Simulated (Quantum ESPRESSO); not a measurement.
The steps of a band-structure calculation for Mg₅Cd (Cm, 6 atoms in the cell) with Quantum ESPRESSO.

Method: PBEsol, GBRV 1.5 ultrasoft (PBESOL) pseudopotentials (plane waves; Quantum ESPRESSO).

Step 1 (scf):

```fortran
&control
    calculation = 'scf',
    outdir = './out',
    pseudo_dir = './',
    tprnfor = .true.,
    tstress = .true.,
/
&system
    ibrav = 0,
    nat = 6,
    ntyp = 2,
    ecutwfc = 40,
    ecutrho = 200,
    occupations = 'smearing',
    smearing = 'cold',
    degauss = 0.0073499,
/
&electrons
    conv_thr = 1.0d-9,
    mixing_beta = 0.5,
/
ATOMIC_SPECIES
Mg    24.3050  mg_pbesol_v1.4.uspp.F.UPF
Cd   112.4140  cd_pbesol_v1.uspp.F.UPF
ATOMIC_POSITIONS crystal
Mg    0.997030000    0.997030000    0.000960000
Mg    0.669320000    0.669320000    0.331000000
Mg    0.053220000    0.053220000    0.606530000
Mg    0.331410000    0.331410000    0.665140000
Mg    0.723830000    0.723830000    0.948840000
Cd    0.391850000    0.391850000    0.280860000
K_POINTS automatic
4 4 2  0 0 0
CELL_PARAMETERS angstrom
   5.783500000    -1.562110000     0.000000000
   5.783500000     1.562110000     0.000000000
  -1.910836000     0.000000000     7.282069000
```

Step 2 (bands):

```fortran
&control
    calculation = 'bands',
    outdir = './out',
    pseudo_dir = './',
    verbosity = 'high',
/
&system
    ibrav = 0,
    nat = 6,
    ntyp = 2,
    ecutwfc = 40,
    ecutrho = 200,
    occupations = 'smearing',
    smearing = 'cold',
    degauss = 0.0073499,
    nbnd = 40,
/
&electrons
    conv_thr = 1.0d-9,
    startingwfc = 'random',
    diago_thr_init = 1.0d-6,
    diagonalization = 'cg',
/
ATOMIC_SPECIES
Mg    24.3050  mg_pbesol_v1.4.uspp.F.UPF
Cd   112.4140  cd_pbesol_v1.uspp.F.UPF
ATOMIC_POSITIONS crystal
Mg    0.997030000    0.997030000    0.000960000
Mg    0.669320000    0.669320000    0.331000000
Mg    0.053220000    0.053220000    0.606530000
Mg    0.331410000    0.331410000    0.665140000
Mg    0.723830000    0.723830000    0.948840000
Cd    0.391850000    0.391850000    0.280860000
K_POINTS crystal_b
15
  0.00000000   0.00000000   0.00000000   9  ! G
  0.50000000   0.50000000  -1.00000000   5  ! Y
  0.14740603   0.14740603  -1.21830773   8  ! F
  0.50000000   0.50000000  -0.50000000  10  ! L
  0.73810781   0.26189219  -0.50000000   1  ! I
  0.26189219  -0.26189219   0.50000000  11  ! I1
  0.00000000   0.00000000   0.50000000   9  ! Z
  0.85259397   0.85259397   0.21830773   1  ! F1
  0.50000000   0.50000000  -1.00000000   8  ! Y
  0.69969310   0.30030690  -1.00000000   1  ! X1
  0.30030690  -0.30030690   0.00000000  12  ! X
  0.00000000   0.00000000   0.00000000  11  ! G
  0.50000000   0.00000000  -0.50000000   1  ! N
  0.50000000   0.00000000   0.00000000  10  ! M
  0.00000000   0.00000000   0.00000000   1  ! G
CELL_PARAMETERS angstrom
   5.783500000    -1.562110000     0.000000000
   5.783500000     1.562110000     0.000000000
  -1.910836000     0.000000000     7.282069000
```

Step 3 (bands.x):

```fortran
&bands
    outdir = './out',
    filband = 'bands.dat',
    lsym = .false.,
/
```

Output of bands (abridged):

```
     Atomic positions and unit cell read from directory:
     ./out/pwscf.save/

     Message from routine setup:
     using ibrav=0 with symmetry is DISCOURAGED, use correct ibrav instead
     G-vector sticks info
     --------------------
     sticks:   dense  smooth     PW     G-vecs:    dense   smooth      PW
     Sum        1033     811    251                42427    30263    5095

     bravais-lattice index     =            0
   [... lines left out ...]
     unit-cell volume          =     887.9402 (a.u.)^3
   [... lines left out ...]

     Smooth grid:    30263 G-vectors     FFT dimensions: (  45,  45,  60)

     The potential is recalculated from file :
     ./out/pwscf.save/charge-density

     negative rho (up, down):  2.214E-02 0.000E+00

     Band Structure Calculation
     CG style diagonalization

     ethr =  1.00E-06,  avg # of iterations = 27.9

     End of band structure calculation

          k = 0.0000 0.0000 0.0000 (  3763 PWs)   bands (ev):

   -69.1535 -69.1042 -69.0808 -69.0770 -68.9388 -36.1164 -36.1118 -36.1079
   -36.0723 -36.0632 -36.0574 -36.0418 -36.0400 -36.0369 -36.0320 -36.0319
   -36.0313 -35.9019 -35.8965 -35.8946  -2.4744  -2.1252  -2.1007  -1.8109
    -1.8044  -0.8456   2.0612   2.2194   4.1020   4.1731   4.8262   5.4749
     8.5799   9.0019  10.2155  10.6789  11.4177  11.8610  14.8382  15.1940

          k = 0.0575 0.0000-0.0763 (  3770 PWs)   bands (ev):

   -69.1535 -69.1042 -69.0808 -69.0770 -68.9389 -36.1164 -36.1118 -36.1079
   -36.0722 -36.0632 -36.0574 -36.0418 -36.0401 -36.0368 -36.0320 -36.0319
   -36.0313 -35.9019 -35.8965 -35.8946  -2.4744  -2.1248  -2.1006  -1.8109
    -1.8044  -0.8087   1.6490   2.6976   3.8329   4.3193   4.5053   6.0671
     8.5355   9.0686   9.5448  10.2986  11.6267  12.8397  14.8189  15.1707

   [... 96 blocks of this kind left out ...]
```

Output of bands.x (abridged):

```
     Reading xml data from directory:

     ./out/pwscf.save/

     G-vector sticks info
     --------------------
     sticks:   dense  smooth     PW     G-vecs:    dense   smooth      PW
     Sum        1033     811    251                42427    30263    5095

     negative rho (up, down):  2.214E-02 0.000E+00
     Reading collected, re-writing distributed wavefunctions
     high-symmetry point:  0.0000 0.0000 0.0000   x coordinate   0.0000
     high-symmetry point:  0.5179 0.0000-0.6868   x coordinate   0.8602
     high-symmetry point:  0.1527 0.0000-0.9622   x coordinate   1.3176
     high-symmetry point:  0.5179 0.0000-0.2754   x coordinate   2.0955
     high-symmetry point:  0.5179-0.9132-0.2754   x coordinate   3.0086
     high-symmetry point:  0.0000-1.0044 0.4113   x coordinate   3.0086
   [... 4 lines left out ...]
     high-symmetry point:  0.0000-1.1517 0.0000   x coordinate   5.6620
     high-symmetry point:  0.0000 0.0000 0.0000   x coordinate   6.8136
     high-symmetry point:  0.2590-0.9588-0.3434   x coordinate   7.8644
     high-symmetry point:  0.2590-0.9588 0.0680   x coordinate   8.2758
     high-symmetry point:  0.0000 0.0000 0.0000   x coordinate   9.2712

     Plottable bands (eV) written to file bands.dat.gnu
     Bands written to file bands.dat

   JOB DONE.
```

The starting cell comes from a database of computed structures (which also holds hypothetical and non-ambient phases and stackings), without a prior relaxation at this level.
